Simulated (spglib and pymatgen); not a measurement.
Space group P2/c (No. 13); a = 10.1756 Å, b = 6.8818 Å, c = 13.2478 Å, α = γ = 90.00°, β = 113.30°

| atom | site | symmetry | x | y | z |
|---|---|---|---|---|---|
| Cs | 2f | 2 | 0.5000 | 0.4086 | 0.2500 |
| Hf | 4g | 1 | 0.1747 | 0.7453 | 0.3666 |
| Br | 4g | 1 | 0.2058 | 0.0996 | 0.0444 |
| Br | 4g | 1 | 0.3874 | 0.1060 | 0.8444 |
| Br | 2e | 2 | 0.0000 | 0.0369 | 0.2500 |
| Br | 4g | 1 | 0.0846 | 0.5943 | 0.1572 |
| Br | 4g | 1 | 0.2927 | 0.4256 | 0.4428 |

**Question.** With the formal charges Cs +1, Hf +4, Br -1, give the electrostatic site potentials and the Ewald energy per formula unit.

**Answer.** Ewald energy -152.83 eV per CsHf2Br9 (-14746 kJ/mol). Potentials: Cs (2f) -8.02 V, Hf (4g) -25.90 V, Br (4g at 0.206, 0.100, 0.044) 8.96 V, Br (4g at 0.387, 0.106, 0.844) 8.47 V, Br (2e) 12.27 V, Br (4g at 0.085, 0.594, 0.157) 12.37 V, Br (4g at 0.293, 0.426, 0.443) 9.31 V (zero of potential: the cell average). This is the point-charge term alone, without repulsion, polarisation or covalency.

Coordinates from mp-1190089 of the Materials Project (computed, not measured). (spglib and pymatgen; tolerance 0.01 Å.)
